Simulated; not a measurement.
## Sc2NF2 MXene monolayer in a perpendicular field

Aim: how the Sc2NF2 MXene monolayer screens a field along its normal, and what the field does to its bands. A positive field points along +c.

Program: an electronic-structure code. Level of theory: plane-wave DFT, PBE-D3(BJ), built-in PAW (set soft_1); PAW set soft_1. Results are calculated unless marked as measured.

## Step 1: The structure

The cell holds 5 atoms: 2 F, 2 Sc and 1 N. Its edges and angles: a = 3.155 Å, b = 3.155 Å, c = 40.180 Å, α = 90.0°, β = 90.0°, γ = 120.0°. Vacuum lies along c.

Coordinates:

```cif
data_structure
_symmetry_space_group_name_H-M 'P 1'
_symmetry_Int_Tables_number 1
_cell_length_a 3.1546
_cell_length_b 3.1546
_cell_length_c 40.1802
_cell_angle_alpha 90.000
_cell_angle_beta 90.000
_cell_angle_gamma 120.000
_cell_volume 346.28
loop_
_atom_site_label
_atom_site_type_symbol
_atom_site_fract_x
_atom_site_fract_y
_atom_site_fract_z
_atom_site_occupancy
F1 F 0.33333 0.66667 0.44300 1
Sc2 Sc 0.66667 0.33333 0.46902 1
N3 N 0.00000 0.00000 0.50000 1
Sc4 Sc 0.33333 0.66667 0.53098 1
F5 F 0.66667 0.33333 0.55700 1
```

## Step 2: Relaxing the slab

The starting cell is a guess, so the in-plane lattice and the atoms are relaxed first, with the slab cut off from its images along the normal.

File input.yaml:

```yaml
crystal:
  lattice:
    - [3.15458, 0.0, 0.0]
    - [-1.57729, 2.7319464183, 0.0]
    - [0.0, 0.0, 40.1802396943]
  atoms:
    - { symbol: F, position: [0.3333333333, 0.6666666667, 0.4430038281] }
    - { symbol: Sc, position: [0.6666666667, 0.3333333333, 0.4690217571], spin: 1.0 }
    - { symbol: "N", position: [0.0, 0.0, 0.5] }
    - { symbol: Sc, position: [0.3333333333, 0.6666666667, 0.5309782429], spin: 1.0 }
    - { symbol: F, position: [0.6666666667, 0.3333333333, 0.5569961719] }
  periodic: [true, true, false]
magnetization:
  spin_polarized: true
kpoints:
  mp_grid: { grid: [12, 12, 1] }
hamiltonian:
  xc: pbe
  dispersion: d3bj
  pseudopotentials: { kind: paw, paw: { folder: soft_1 } }
scf:
  occupations: { method: fermi_dirac, width: 0.05 }
  convergence: { dr2_threshold: 1.0e-09 }
relax:
  f_tol: 0.004
  max_steps: 90
  cell: {}
output:
  write_potential: true
  write_density: true
  volumetric_format: npy
```

Launch:

```sh
$ dft run input.yaml --threads 2 --pin off --max-ram 3072MiB --backend cpu --events-out ev --progress --plain --runs-dir out
```

Numbers of over 12 decimals in the logs are rounded to 6 here.

Log:

```text
Warning: relax.cell: scf.convergence.dr2_threshold = 1e-9 eV is looser than the 2.35201819331e-10 eV advised for a relaxation that steers and ends on the stress (1e-10 eV for each atom of the cell: 5, times the square of relax.cell.stress_2d_tol = 0.05 N/m over 14.6 Å (the atoms' height at the walk's start and 5 Å past either face), 3.429e-2 GPa, over a crystal's default 0.05). What an SCF threshold leaves in a stress goes as its square root, and in the free energy as the threshold itself, and one threshold admits the most on a small cell: [figures from the program's tests cut] Set scf.convergence.dr2_threshold to 2.35201819331e-10 eV or tighter. [rest of the remark cut]
Engine: dft, x86_64-unknown-linux-gnu
Pseudopotentials: kind: paw
Pseudopotential: F, paw, valence charge 7, recommended cutoff 420 eV (normal), soft_1/F.paw
Pseudopotential: Sc, paw, valence charge 11, recommended cutoff 420 eV (normal), soft_1/Sc.paw
Pseudopotential: N, paw, valence charge 5, recommended cutoff 420 eV (normal), soft_1/N.paw
Functional definition: PBE
  parameter kappa = 0.804
  parameter beta = 0.066725
  exchange = pbe_x(kappa = kappa, mu = beta*pi^2/3)
  correlation = pbe_c(beta = beta)
Crystal: 5 atoms, lattice volume = 346.279 Å³
Basis set: ecut = 420 eV, 6687 PW (Γ), exchange–correlation on 48×48×540 points (8 copies of the dense FFT grid, shifted against one another)
Bands: 27, of which v1, the nominal top of the filled ones, is band 21 counted from 1 (20 counted from 0)
Symmetry: 12 space group operations
Space group: P-3m1 (ITA 164), of the structure as read, at distance tolerance 7.0e-5 Å
Magnetic group: BNS 164.85 (UNI 1315), of the structure as read, at distance tolerance 7.0e-5 Å
k-points: 19 of 144
Non-local potential: F, projectors of the file, l = 0: 2, l = 1: 2, l = 2: 1
Non-local potential: Sc, projectors of the file, l = 0: 3, l = 1: 2, l = 2: 3, l = 3: 1
Non-local potential: N, projectors of the file, l = 0: 2, l = 1: 2, l = 2: 1
PAW form: soft (Blöchl's): semilocal exchange-correlation on the pseudo side does not see the compensation charge
PAW one-centre angular grid: F, 110 points (default); XC on 64 Gauss nodes
PAW one-centre angular grid: Sc, 590 points (default); XC on 64 Gauss nodes
PAW one-centre angular grid: N, 110 points (default); XC on 64 Gauss nodes
Initial density: superposition of atomic densities (neutral atoms: chi_scale 0, normalization atom)
Starting moments: Σ|m| = 2 μB on 2 of 5 sites
Initial wavefunctions: pseudopotential atomic-orbital guess
Functional: x = pbe(κ = 0.804, μ = 0.219515), c = pbe(β = 0.066725)
SCF iter   1: F=—  HF=-6286.413226 eV  |F-HF|=—  |Δ(HF+E_count)|=         —  Δρ=3.37e-2 (↑3.37e-2 ↓2.98e-2)  dr2=1.79e1  dr2_m=4.05e-1  M=0.588 μB ∫|m|=0.681 μB  β_m=0.30  ethr=3.10e-3  ⟨swp⟩=12.9  Hψ=7190  notcnv=0
Mixer restart at iter 1: flushing history
preconditioner: auto → LDOS  [metal: Δε(μ)=0.014 eV  Ē_g=11.587 eV  σ=0.050 eV  W_gap=0.07  n_scr=24 (ndim 8)  ℏωp=9.1 eV  f_vac=0.798  D(μ)=1.29/eV (n_scr^D=10)]
spin=Collinear: LDOS preconditioning applied to the charge; magnetization (m = ρ↑ − ρ↓) channel mixes plain (no charge-response kernel on spin).
SCF iter   2: F=—  HF=-6282.327581 eV  |F-HF|=—  |Δ(HF+E_count)|=    4.09e0  Δρ=1.58e-2 (↑1.58e-2 ↓1.22e-2)  dr2=3.22e0  dr2_m=2.17e-1  M=0.483 μB ∫|m|=0.597 μB  β_m=0.40  ethr=3.10e-3  ⟨swp⟩=4.4  Hψ=2687  notcnv=0  defer=47
preconditioner: auto → Resta (q_TF=auto, 1.912 Å⁻¹)  ε∞=1.7  [insulator: Δε(μ)=0.146 eV  Ē_g=10.580 eV  σ=0.050 eV  W_gap=0.60  n_scr=24 (ndim 8)  ℏωp=9.1 eV  f_vac=0.804  D(μ)=0.66/eV (n_scr^D=6)  ε∞_Penn≈1.7  vacuum switching on, ρ_ref=8.1e-3 e/Å³]
spin=Collinear: Resta preconditioning applied to the charge; magnetization (m = ρ↑ − ρ↓) channel mixes plain (no charge-response kernel on spin).
SCF iter   3: F=—  HF=-6281.656937 eV  |F-HF|=—  |Δ(HF+E_count)|=   6.71e-1  Δρ=6.94e-3 (↑6.94e-3 ↓6.81e-3)  dr2=2.09e-1  dr2_m=5.22e-2  M=0.395 μB ∫|m|=0.486 μB  β_m=0.61  ethr=3.10e-3  ⟨swp⟩=4.5  Hψ=2590  notcnv=0  defer=47
SCF iter   4: F=—  HF=-6281.838024 eV  |F-HF|=—  |Δ(HF+E_count)|=         —  Δρ=3.82e-3 (↑3.82e-3 ↓2.64e-3)  dr2=7.21e-2  dr2_m=2.60e-2  M=0.064 μB ∫|m|=0.128 μB  β_m=0.61  ethr=5.09e-4  ⟨swp⟩=4.1  Hψ=2357  notcnv=0  defer=42
SCF iter   5: F=—  HF=-6281.825113 eV  |F-HF|=—  |Δ(HF+E_count)|=   1.29e-2  Δρ=1.33e-3 (↑1.33e-3 ↓1.22e-3)  dr2=5.49e-3  dr2_m=3.11e-3  M=0.031 μB ∫|m|=0.068 μB  β_m=0.64  ethr=1.76e-4  ⟨swp⟩=4.1  Hψ=2164  notcnv=0  defer=43
SCF iter   6: F=—  HF=-6281.826363 eV  |F-HF|=—  |Δ(HF+E_count)|=   1.25e-3  Δρ=8.95e-4 (↑8.95e-4 ↓6.68e-4)  dr2=5.14e-3  dr2_m=7.33e-4  M=0.017 μB ∫|m|=0.039 μB  β_m=0.57  ethr=1.34e-5  ⟨swp⟩=3.9  Hψ=2633  notcnv=0  defer=43
SCF iter   7: F=—  HF=-6281.826042 eV  |F-HF|=—  |Δ(HF+E_count)|=   3.21e-4  Δρ=2.28e-4 (↑1.48e-4 ↓2.28e-4)  dr2=1.16e-4  dr2_m=1.02e-4  M=0.006 μB ∫|m|=0.016 μB  β_m=0.79  ethr=1.25e-5  ⟨swp⟩=2.9  Hψ=1686  notcnv=0  defer=42
SCF iter   8: F=—  HF=-6281.826204 eV  |F-HF|=—  |Δ(HF+E_count)|=   1.62e-4  Δρ=6.43e-5 (↑6.43e-5 ↓4.42e-5)  dr2=4.07e-5  dr2_m=4.04e-6  M=0.001 μB ∫|m|=0.002 μB  β_m=0.76  ethr=2.84e-7  ⟨swp⟩=3.4  Hψ=2192  notcnv=0  defer=41
SCF iter   9: F=—  HF=-6281.826187 eV  |F-HF|=—  |Δ(HF+E_count)|=   1.72e-5  Δρ=1.57e-5 (↑1.57e-5 ↓1.34e-5)  dr2=3.59e-6  dr2_m=2.21e-7  M=-0.000 μB ∫|m|=0.000 μB  β_m=0.82  ethr=9.93e-8  ⟨swp⟩=3.4  Hψ=1942  notcnv=0  defer=41
SCF iter  10: F=—  HF=-6281.826186 eV  |F-HF|=—  |Δ(HF+E_count)|=   8.44e-7  Δρ=2.56e-6 (↑2.26e-6 ↓2.56e-6)  dr2=1.10e-7  dr2_m=6.84e-9  M=-0.000 μB ∫|m|=0.000 μB  β_m=0.91  ethr=8.75e-9  ⟨swp⟩=3.2  Hψ=1857  notcnv=0  defer=41
SCF iter  11: F=—  HF=-6281.826186 eV  |F-HF|=—  |Δ(HF+E_count)|=   4.93e-9  Δρ=7.95e-7 (↑5.96e-7 ↓7.95e-7)  dr2=6.16e-9  dr2_m=3.75e-10  M=-0.000 μB ∫|m|=0.000 μB  β_m=0.84  ethr=2.68e-10  ⟨swp⟩=3.4  Hψ=2209  notcnv=0  defer=41
SCF iter  12: F=—  HF=-6281.826186 eV  |F-HF|=—  |Δ(HF+E_count)|=  4.43e-10  Δρ=2.44e-7 (↑2.44e-7 ↓1.92e-7)  dr2=3.17e-10  dr2_m=5.48e-11  M=-0.000 μB ∫|m|=0.000 μB  β_m=0.79  ethr=1.50e-11  ⟨swp⟩=3.1  Hψ=2105  notcnv=0  defer=41
SCF iter  13: F=-6281.826186 eV  HF=-6281.826186 eV  |F-HF|=5.82e-11  |Δ(HF+E_count)|=  1.82e-12  Δρ=4.72e-8 (↑3.53e-8 ↓4.72e-8)  dr2=1.47e-11  dr2_m=1.96e-12  M=-0.000 μB ∫|m|=0.000 μB  ethr=1.00e-12  ⟨swp⟩=6.6  Hψ=6797  notcnv=0
[...]
relax step   5: F+E_penalty+E_count = -6282.10187637 eV  Δ(F+E_penalty+E_count) = +3.175e-6 eV  max|allowed force component| = 7.089e-4 eV/Å  Δτ_max = 0.0011 Å  P = +0.006 N/m  Ω = 350.226 Å³  energy of the carried Pulay correction = -1.219e-3 eV  fix = [c, alpha, beta]  reactions: c +0.000 N/m  (6 SCF iters, accepted)
[...]
relax step   6: F+E_penalty+E_count = -6282.10325445 eV  Δ(F+E_penalty+E_count) = -1.378e-3 eV  max|allowed force component| = 7.064e-4 eV/Å  Δτ_max = 0.0000 Å  P = +0.054 N/m  Ω = 350.226 Å³  fix = [c, alpha, beta]  reactions: c +0.000 N/m  stress off target by 5.45e-2 N/m on what of the cell is left free  SCF on the basis re-selected at this cell (its energy is not comparable with the rows above)  (5 SCF iters)
[...]
relax step   7: F+E_penalty+E_count = -6282.10320448 eV  Δ(F+E_penalty+E_count) = +4.997e-5 eV  max|allowed force component| = 2.060e-4 eV/Å  Δτ_max = 0.0006 Å  P = +0.001 N/m  Ω = 350.408 Å³  energy of the carried Pulay correction = -5.833e-5 eV  fix = [c, alpha, beta]  reactions: c +0.000 N/m  (7 SCF iters, accepted)
iter 1 solved again at ethr=7.79e-8 eV; its pass at ethr=3.10e-3 eV (dr2=3.20e-5 eV) is discarded
SCF iter   1: F=—  HF=-6282.103257 eV  |F-HF|=—  |Δ(HF+E_count)|=         —  Δρ=3.34e-6 (↑3.33e-6 ↓3.34e-6)  dr2=4.54e-9  dr2_m=5.49e-12  M=-0.000 μB ∫|m|=0.000 μB  β_m=0.65  ethr=7.79e-8  ⟨swp⟩=7.5  Hψ=11400  notcnv=0
eigensolver tolerance schedule: the retry pair's looser diagonalisation over-reported the residual by 7037.03 of it (diagonalisation noise at 0.21 of the residual, at the tolerance the schedule requests for it); recorded, not acted on — ethr = c·dr2/N_el stays at c = 1.0e-1
preconditioner: auto → Resta (q_TF=auto, 1.908 Å⁻¹)  ε∞=2.0  [insulator: Δε(μ)=0.218 eV  Ē_g=9.216 eV  σ=0.050 eV  W_gap=0.73  n_scr=24 (ndim 8)  ℏωp=9.1 eV  f_vac=0.813  D(μ)=0.98/eV (n_scr^D=8)  ε∞_Penn≈2.0  vacuum switching on, ρ_ref=6.2e-3 e/Å³]
spin=Collinear: Resta preconditioning applied to the charge; magnetization (m = ρ↑ − ρ↓) channel mixes plain (no charge-response kernel on spin).
SCF iter   2: F=—  HF=-6282.103246 eV  |F-HF|=—  |Δ(HF+E_count)|=   1.06e-5  Δρ=1.23e-6 (↑1.23e-6 ↓1.22e-6)  dr2=2.56e-9  dr2_m=1.81e-12  M=-0.000 μB ∫|m|=0.000 μB  β_m=0.52  ethr=1.11e-11  ⟨swp⟩=5.6  Hψ=3640  notcnv=0
SCF iter   3: F=—  HF=-6282.103257 eV  |F-HF|=—  |Δ(HF+E_count)|=   1.08e-5  Δρ=6.91e-7 (↑6.84e-7 ↓6.91e-7)  dr2=6.87e-10  dr2_m=9.31e-13  M=-0.000 μB ∫|m|=0.000 μB  β_m=0.49  ethr=6.24e-12  ⟨swp⟩=3.1  Hψ=1624  notcnv=0
SCF iter   4: F=-6282.103267 eV  HF=-6282.103266 eV  |F-HF|=5.52e-7  |Δ(HF+E_count)|=   8.99e-6  Δρ=1.06e-7 (↑9.96e-8 ↓1.06e-7)  dr2=4.89e-11  dr2_m=2.73e-13  M=-0.000 μB ∫|m|=0.000 μB  ethr=1.68e-12  ⟨swp⟩=12.4  Hψ=7912  notcnv=0
the starting moments were not kept: the SCF closed with an absolute magnetisation of 8.3e-7 μB, where they sum to 2 μB in size (2 sites). That is at most 0.1 of that sum. Measured as dr2_m measures the in/out step, that magnetisation stands 1.2e-13 eV from none, at or under the dr2_threshold of 1.0e-9 eV: it is no larger than a step whose dr2_m would equal this threshold.
SCF 8 converged in 4 iterations: F = -6282.103267 eV  dr2 = 4.89e-11
relax step   8: F+E_penalty+E_count = -6282.10326665 eV  Δ(F+E_penalty+E_count) = -6.217e-5 eV  max|allowed force component| = 1.970e-4 eV/Å  Δτ_max = 0.0000 Å  P = +0.001 N/m  Ω = 350.408 Å³  fix = [c, alpha, beta]  reactions: c +0.000 N/m  stress off target by 1.19e-3 N/m on what of the cell is left free  SCF on the basis re-selected at this cell (its energy is not comparable with the rows above)  (4 SCF iters)
basis re-selected at this cell: Δ(F+E_penalty+E_count) = -6.217e-5 eV, ΔP = +0.001 N/m vs the last step (what re-selecting the basis moved, of the pressure what is left beyond the Pulay correction that the steps carried, after the strain that the cell walked since its last selection, with what the two solves' SCF thresholds leave and, on support functions, any second-order correction that the steps lacked; it is no m [...]
WARN: The input density's exchange-correlation potential varies sharply where the density is thin. Do not read a vacuum level from v_tot or v_xc, or from such a field of the output density. On a cell that repeats whose density bears no net charge and no dipole along the vacuum's axis use v_es (v_loc + v_h of the components); under efield.dipole_correction with no amplitude use v_es + v_field, which holds any external [...]
SCF converged after 4 iterations
Magnetization: -0.0000 μB (20.5000 up, 20.5000 down)
Absolute magnetization: 0.0000 μB (∫|ρ↑−ρ↓|, with the PAW one-centre terms)
Spin contamination: 0.0000 ħ² per cell (⟨S²⟩ above its minimum at these occupations)
Per-site moments (μB) at R_I (Å): [(1.1033774479172897e-9, 0.903050), (-1.141027196038676e-7, 0.903050), (2.5164703966189453e-7, 0.908583), (-1.1410271960417292e-7, 0.903050), (1.1033774899894013e-9, 0.903050)]
Free energy (F): -6282.103267 eV
Harris-Foulkes:  -6282.103266 eV  (|F-HF|=5.52e-7)
Internal energy: -6282.094391 eV  (E = F + TS)
E sigma→0 (E₀):  -6282.098829 eV
Entropy (-TS):   -0.008875 eV (-1.775 meV/atom)
Fermi energy:    -3.846105 eV
--- Per-component energies (eV) ---
  E_band       = -949.507543
  E_kinetic    = 945.171182
  E_local      = -143177.970258  (includes V_loc(G=0)·N_el)
  E_nonlocal   = 491.226793
  E_hartree    = 70895.276113
  E_xc         = -389.011491
  E_vxc        = -489.067900  (∫ρ·V_xc dr)
  E_paw        = -2518.025493  (= ΣΔE_a)
  E_vpaw       = -509.422739  (= ΣTr[D̂ρ^β])
  E_aug_tail   = 0.002315  (compensation charges beyond the density's cutoff)
  E_ewald      = 67472.154757
  E_disp       = -0.918311  (pairwise vdW)
  E_smearing   = -0.008875  (= −TS)
  E_closure    = 0.000000  (closes the sum)
  Σ components = -6282.103267   (vs F -6282.103267, Δ=0.00e0)
--- Forces (eV/Å), atoms counted from 1 ---
  atom   1  F     -0.00000000     0.00000000     0.00019697
  atom   2  Sc    -0.00000000    -0.00000000    -0.00013595
  atom   3  N     -0.00000000    -0.00000000     0.00000000
  atom   4  Sc    -0.00000000     0.00000000     0.00013595
  atom   5  F      0.00000000    -0.00000000    -0.00019697
  max |Σ_I F_I| component: 9.25e-18 eV/Å
--- 2D stress c σ (N/m, compression-positive) ---
        0.001191       0.000000       0.000000
       -0.000000       0.001191       0.000000
        0.000000       0.000000       0.000000
  P = ½ c Tr σ = 0.0012 N/m
--- Band table (eV; the first three rows and the last of 38) ---
  k-point 0 ↑: bands = [... 17 lower, -8.3755, -7.4231, -7.4231, -2.9182, -2.9182, -2.7812, -1.6821, -1.5990, ... 2 higher]
  k-point 1 ↑: bands = [... 17 lower, -8.3309, -7.6184, -7.4631, -3.0985, -2.8042, -2.7375, -1.5952, -1.5640, ... 2 higher]
  k-point 2 ↑: bands = [... 17 lower, -8.2553, -8.0555, -7.5563, -3.5324, -2.5623, -2.4883, -1.6324, -1.4999, ... 2 higher]
  k-point 18 ↓: bands = [... 17 lower, -8.7912, -8.7912, -8.1935, -2.6695, -2.2857, -2.2857, -1.2701, -0.9457, ... 2 higher]
  the weakly bound empty levels are not read free of the cell's end (no_gap_told)
--- Relaxed structure (6 steps of the walk, 6 accepted, 2 SCFs on fresh bases) ---
  F+E_penalty+E_count = -6282.10326665 eV   max|allowed force component| = 1.970e-4 eV/Å   (the final SCF, on the basis selected at the relaxed cell)
  cell:  # Å, volume = 350.4083 Å³
    - [3.173333, 0.0, 0]
    - [-1.586666, 2.748187, 0]
    - [0, 0, 40.1802396943]
  atoms:
    - { symbol: F, position: [0.333333, 0.666667, 0.439747] }
    - { symbol: Sc, position: [0.666667, 0.333333, 0.469571] }
    - { symbol: N, position: [0, 0, 0.5] }
    - { symbol: Sc, position: [0.333333, 0.666667, 0.530429] }
    - { symbol: F, position: [0.666667, 0.333333, 0.560253] }
```

It took 52 s on 2 threads of Intel Xeon 6975P-C (Granite Rapids), shared host; peak memory 0.82 GiB.

The steps of the relaxation:

```
step  energy less that of the first step (eV)  largest force component (eV/Å)  volume (Å³)
   1                                   0.0000                          1.9359       346.28
   2                                  -0.2616                          0.3159       345.45
   3                                  -0.2753                          0.0430       348.80
   4                                  -0.2757                          0.0222       350.12
   5                                  -0.2757                          0.0007       350.23
  6*                                  -0.2771                          0.0007       350.23
   7                                  -0.2770                          0.0002       350.41
  8*                                  -0.2771                          0.0002       350.41
```

Relaxation steps marked * repeat the geometry before them on a plane-wave basis chosen anew for their cell, so energy and pressure can jump there.

Forces are held to the 12 operations that the run works with; a distortion that breaks them can't arise in this run.

```
cell as run  before  after  change
      a (Å)   3.155  3.173  +0.6 %
      b (Å)   3.155  3.173  +0.6 %
```

The atoms that moved most (Å, along periodic axes as changes of fractional coordinates times the final cell, across vacuum about the mean position):

```
atom     dx     dy      dz  length
  F5  0.000  0.000   0.131   0.131
  F1  0.000  0.000  -0.131   0.131
 Sc2  0.000  0.000   0.022   0.022
 Sc4  0.000  0.000  -0.022   0.022
```

The relaxed structure:

```cif
data_structure
_symmetry_space_group_name_H-M 'P 1'
_symmetry_Int_Tables_number 1
_cell_length_a 3.1733
_cell_length_b 3.1733
_cell_length_c 40.1802
_cell_angle_alpha 90.000
_cell_angle_beta 90.000
_cell_angle_gamma 120.000
_cell_volume 350.41
loop_
_atom_site_label
_atom_site_type_symbol
_atom_site_fract_x
_atom_site_fract_y
_atom_site_fract_z
_atom_site_occupancy
F1 F 0.33333 0.66667 0.43975 1
Sc2 Sc 0.66667 0.33333 0.46957 1
N3 N 0.00000 0.00000 0.50000 1
Sc4 Sc 0.33333 0.66667 0.53043 1
F5 F 0.66667 0.33333 0.56025 1
```

This step gave:

```yaml
energy_at_zero_smearing: -6282.0988 eV
```

The lattice constant a goes from 3.155 to 3.173 Å.

(Continued in part 2 of 2.)

[Logs are printed without paths, hosts, clocks, repeated set-up lines and the standing remarks that a program may print on its own settings, such as how far it seeks lower states.]

[Hosts, paths, dates, database ids (printed as entryN), source tags and the programs' standing remarks are cut or masked in the printed files.]

[Maps of the electrostatic potential energy from the program leave out the sawtooth potential of an applied field or a dipole correction, so their vacuum need not be flat; planar profiles and work functions include it.]
